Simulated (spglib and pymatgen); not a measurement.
```
BaTb2Mn2O7
1.0
    2.83460    -9.96132     0.00000
    2.83460     9.96132     0.00000
   -0.00061     0.00000     5.60332
Ba Tb Mn O
2 4 4 14
Direct
  0.25870   0.25870   0.74590
  0.74130   0.74130   0.25410
  0.09410   0.46050   0.72690
  0.90590   0.53950   0.27310
  0.53950   0.90590   0.27310
  0.46050   0.09410   0.72690
  0.85900   0.65080   0.75530
  0.14100   0.34920   0.24470
  0.34920   0.14100   0.24470
  0.65080   0.85900   0.75530
  0.88180   0.11820   0.50000
  0.11820   0.88180   0.50000
  0.60000   0.40000   0.50000
  0.40000   0.60000   0.50000
  0.46450   0.88550   0.71650
  0.53550   0.11450   0.28350
  0.11450   0.53550   0.28350
  0.88550   0.46450   0.71650
  0.87240   0.12760   0.00000
  0.12760   0.87240   0.00000
  0.78000   0.78000   0.76440
  0.22000   0.22000   0.23560
  0.60850   0.39150   0.00000
  0.39150   0.60850   0.00000
```

Q: Compute the reciprocal basis b1, b2, b3 (a_i·b_j = 2π δ_ij).

A: rows in 1/Å:
```
 1.1083  -0.3154   0.0001
 1.1083   0.3154   0.0001
 0.0000   0.0000   1.1213
```

Zone volume 0.7839 Å⁻³.

Q: How many irreducible k-points remain of a Γ-centred 4×4×4 mesh, with time reversal?

A: 24 of 64.

Structure: Materials Project mp-554136, relaxed with DFT. (spglib and pymatgen; tolerance 0.01 Å.)
